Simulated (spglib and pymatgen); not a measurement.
# TmAl3Ni2: a form to analyse

A powder of TmAl3Ni2 is hexagonal.

Simulated powder pattern, Mo Kα, λ = 0.71073 Å (kinematic, ideal powder, no thermal factors, no anomalous dispersion; the 18 strongest lines at most, above 1 %, up to 2θ = 45°):

| 2θ (°) | I/Imax (%) |
|---|---|
| 9.16 | 38 |
| 11.43 | 62 |
| 13.67 | 24 |
| 14.67 | 24 |
| 15.91 | 33 |
| 17.32 | 100 |
| 18.39 | 74 |
| 18.89 | 40 |
| 20.33 | 32 |
| 21.03 | 14 |
| 21.70 | 20 |
| 25.92 | 18 |
| 27.55 | 46 |
| 28.59 | 21 |
| 31.51 | 17 |
| 32.13 | 17 |
| 33.90 | 14 |
| 38.32 | 18 |

Question: Assign Miller indices and find the cell.

Answer: Centring P, a = 8.897 Å, b = 8.897 Å, c = 4.026 Å, α = 90.00°, β = 90.00°, γ = 120.00°. Lines: 9.16° (1 1 -2 0), 11.43° (1 0 -1 1), 13.67° (1 1 -2 1), 14.67° (2 0 -2 1), 15.91° (3 0 -3 0), 17.32° (2 1 -3 1), 18.39° (2 2 -4 0), 18.89° (3 0 -3 1), 20.33° (0002), 21.03° (2 2 -4 1), 21.70° (3 1 -4 1), 25.92° (3 0 -3 2), 27.55° (2 2 -4 2), 28.59° (5 0 -5 1), 31.51° (5 1 -6 1), 32.13° (6 0 -6 0), 33.90° (2 1 -3 3), 38.32° (6 0 -6 2). The structure behind the pattern has space group P6/mmm (No. 191); the lines alone need not fix it.

The structure is the DFT-relaxed one (GGA, GGA+U or r2SCAN) of Materials Project entry mp-1190028. By spglib and pymatgen, symprec 0.01 Å.
